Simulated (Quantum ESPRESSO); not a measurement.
Field gradients of CsLiBr$_{2}$ from a PBE PAW density (pw.x of a modified build of Quantum ESPRESSO, JTH datasets) with the all-electron reconstruction of Petrilli and co-workers, 20 Ha, k-mesh 5×5×3 through Γ:

```yaml
crystal:
  lattice:
    - [5.18124, 0.00000, 0.00000]
    - [0.00000, 5.18124, 0.00000]
    - [0.00000, 0.00000, 9.93006]
  atoms:
    - { symbol: Cs, position: [0.00000, 0.50000, 0.29600] }
    - { symbol: Cs, position: [0.50000, 0.00000, 0.70400] }
    - { symbol: Li, position: [0.50000, 0.00000, 0.08248] }
    - { symbol: Li, position: [0.00000, 0.50000, 0.91752] }
    - { symbol: Br, position: [0.00000, 0.50000, 0.66592] }
    - { symbol: Br, position: [0.50000, 0.00000, 0.33408] }
    - { symbol: Br, position: [0.00000, 0.00000, 0.00000] }
    - { symbol: Br, position: [0.50000, 0.50000, 0.00000] }
```
The cell was made here from a computed Materials Project entry: Cs1 and its equivalents moved by 0.04 Å along (0.00, 0.00, -1.00), space group kept. The parent is CsLiBr2 in P4/nmm; whether this form has been observed was not checked. Stability against distortions was not tested. The layers lie 3.3 Å apart; this gap hangs on dispersion, and neither it nor the stacking was checked against the measured crystal.

Vzz is the sum of three terms, each taken along its main axis: the smooth valence density, the ions (nucleus and frozen core) with the augmentation charges of all other spheres, and the all-electron minus smooth density in the atom's own sphere. The split hangs on the datasets.  Cores are frozen. Against all-electron runs on small test molecules, this scheme's |Vzz| missed by −5 % on Br. Cs had no test against all-electron runs. Spin–orbit coupling is left out, a limit on Cs.

```json
[
 {"site": "Cs (atoms 1, 2)", "smooth valence density": "-0.008", "ions and other spheres": "0.009", "own sphere": "[?]", "Vzz (a.u.)": "[?]"},
 {"site": "Br1 (atoms 5, 6)", "smooth valence density": "-0.023", "ions and other spheres": "0.035", "own sphere": "[?]", "Vzz (a.u.)": "[?]"},
 {"site": "Br2 (atoms 7, 8)", "smooth valence density": "0.058", "ions and other spheres": "-0.066", "own sphere": "[?]", "Vzz (a.u.)": "[?]"}
]
```

Task: Fill in the missing entries.

Result: 
- Cs (atoms 1, 2), own sphere: 0.312
- Cs (atoms 1, 2), Vzz (a.u.): 0.313
- Br1 (atoms 5, 6), own sphere: 0.453
- Br1 (atoms 5, 6), Vzz (a.u.): 0.464
- Br2 (atoms 7, 8), own sphere: -0.306
- Br2 (atoms 7, 8), Vzz (a.u.): -0.314
